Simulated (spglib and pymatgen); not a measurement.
Space group P2₁ (No. 4); a = 8.1809 Å, b = 11.3895 Å, c = 9.4458 Å, α = γ = 90.00°, β = 107.04°

| atom | site | symmetry | x | y | z |
|---|---|---|---|---|---|
| Na | 2a | 1 | 0.2292 | 0.4902 | 0.4296 |
| Na | 2a | 1 | 0.2282 | 0.0083 | 0.4291 |
| Nd | 2a | 1 | 0.3873 | 0.2480 | 0.7812 |
| Nd | 2a | 1 | 0.7157 | 0.0493 | 0.0494 |
| Nd | 2a | 1 | 0.7213 | 0.4596 | 0.0509 |
| Nd | 2a | 1 | 0.4039 | 0.2478 | 0.1708 |
| N | 2a | 1 | 0.5613 | 0.6259 | 0.0147 |
| Cl | 2a | 1 | 0.7675 | 0.2503 | 0.2566 |
| Cl | 2a | 1 | 0.5065 | 0.4953 | 0.3019 |
| Cl | 2a | 1 | 0.5065 | 0.0014 | 0.3025 |
| Cl | 2a | 1 | 0.3623 | 0.2476 | 0.4678 |
| Cl | 2a | 1 | 0.1116 | 0.4032 | 0.1214 |
| Cl | 2a | 1 | 0.1083 | 0.0969 | 0.1241 |
| Cl | 2a | 1 | 0.0960 | 0.0891 | 0.6849 |
| Cl | 2a | 1 | 0.0997 | 0.4095 | 0.6893 |
| Cl | 2a | 1 | 0.2526 | 0.7504 | 0.1388 |
| O | 2a | 1 | 0.5598 | 0.8772 | 0.0146 |

Q: Generate every atomic position in the conventional cell.

A: 34 atoms, in fractional coordinates:

| atom | x | y | z |
|---|---|---|---|
| Na | 0.2292 | 0.4902 | 0.4296 |
| Na | 0.7708 | 0.9902 | 0.5704 |
| Na | 0.2282 | 0.0083 | 0.4291 |
| Na | 0.7718 | 0.5083 | 0.5709 |
| Nd | 0.3873 | 0.2480 | 0.7812 |
| Nd | 0.6127 | 0.7480 | 0.2188 |
| Nd | 0.2843 | 0.5493 | 0.9506 |
| Nd | 0.7157 | 0.0493 | 0.0494 |
| Nd | 0.2787 | 0.9596 | 0.9491 |
| Nd | 0.7213 | 0.4596 | 0.0509 |
| Nd | 0.4039 | 0.2478 | 0.1708 |
| Nd | 0.5961 | 0.7478 | 0.8292 |
| N | 0.4387 | 0.1259 | 0.9853 |
| N | 0.5613 | 0.6259 | 0.0147 |
| Cl | 0.2325 | 0.7503 | 0.7434 |
| Cl | 0.7675 | 0.2503 | 0.2566 |
| Cl | 0.4935 | 0.9953 | 0.6981 |
| Cl | 0.5065 | 0.4953 | 0.3019 |
| Cl | 0.4935 | 0.5014 | 0.6975 |
| Cl | 0.5065 | 0.0014 | 0.3025 |
| Cl | 0.3623 | 0.2476 | 0.4678 |
| Cl | 0.6377 | 0.7476 | 0.5322 |
| Cl | 0.1116 | 0.4032 | 0.1214 |
| Cl | 0.8884 | 0.9032 | 0.8786 |
| Cl | 0.1083 | 0.0969 | 0.1241 |
| Cl | 0.8917 | 0.5969 | 0.8759 |
| Cl | 0.0960 | 0.0891 | 0.6849 |
| Cl | 0.9040 | 0.5891 | 0.3151 |
| Cl | 0.0997 | 0.4095 | 0.6893 |
| Cl | 0.9003 | 0.9095 | 0.3107 |
| Cl | 0.2526 | 0.7504 | 0.1388 |
| Cl | 0.7474 | 0.2504 | 0.8612 |
| O | 0.4402 | 0.3772 | 0.9854 |
| O | 0.5598 | 0.8772 | 0.0146 |

The structure is the DFT-relaxed one (GGA, GGA+U or r2SCAN) of Materials Project entry mp-1221346. Analysis: spglib and pymatgen, 0.01 Å.
